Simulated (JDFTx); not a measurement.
| Property | Result |
|---|---|
| surface | TlHg(110), Hg/Tl outermost, slab composition Tl4Hg4 |
| bulk | TlHg, Pm-3m, lattice of mp-11473 (not re-optimised) |
| slab | 8 atoms in 4 planes, 1x1, 8.2 Å between the outermost planes |
| in-plane cell | 3.845 × 5.437 Å, 20.90 Å² |
| cell height | 24.2 Å |
| sampling | 6×4×1 k mesh, Fermi smearing 0.01 Ha, no spin polarisation |

Whether this polymorph is the ambient one wasn't checked.

Method: PBE, GBRV ultrasoft potentials, plane waves to 20/100 Ha, in JDFTx (a modified build). Vacuum. The outer atoms relax from bulk positions, keeping the cell's symmetry; the lattice is not PBE's own optimum in this code, and that strain can shift the moves by a few hundredths of an ångström. Input:

```
lattice \
  7.2652599560 0.0000000000 0.0000000000 \
  0.0000000000 10.2746291563 0.0000000000 \
  0.0000000000 0.0000000000 45.7313722159
coords-type Lattice
ion Hg 0.0000000000 0.5000000000 -0.1685051530 1
ion Hg 0.0000000000 0.0000000000 -0.0561683840 0
ion Hg 0.0000000000 0.5000000000 0.0561683840 0
ion Hg 0.0000000000 0.0000000000 0.1685051530 1
ion Tl 0.5000000000 0.0000000000 -0.1685051530 1
ion Tl 0.5000000000 0.5000000000 -0.0561683840 0
ion Tl 0.5000000000 0.0000000000 0.0561683840 0
ion Tl 0.5000000000 0.5000000000 0.1685051530 1
ion-species pseudo/hg_pbe_v1.upf
ion-species pseudo/tl_pbe_v1.2.upf
elec-cutoff 20 100
elec-ex-corr gga-PBE
coulomb-interaction Slab 001
coulomb-truncation-embed 0 0 0
kpoint-folding 6 4 1
elec-smearing Fermi 0.01
lcao-params 10
elec-n-bands 66
electronic-scf nIterations 100 energyDiffThreshold 1e-07
ionic-minimize nIterations 10 energyDiffThreshold 1e-5 knormThreshold 4e-4
dump-name vac.$VAR
dump End State Ecomponents EigStats BandEigs Forces ElecDensity IonicPositions Fillings Kpoints Dtot
```

**Question.** How far do the free atoms of the upper face move along the normal, and how much energy is released?

**Answer.** Hg (atom 4) 0.13 Å, Tl (atom 8) 0.06 Å (positive: outward). The free energy falls by 0.024 eV per cell, 9 mJ/m².
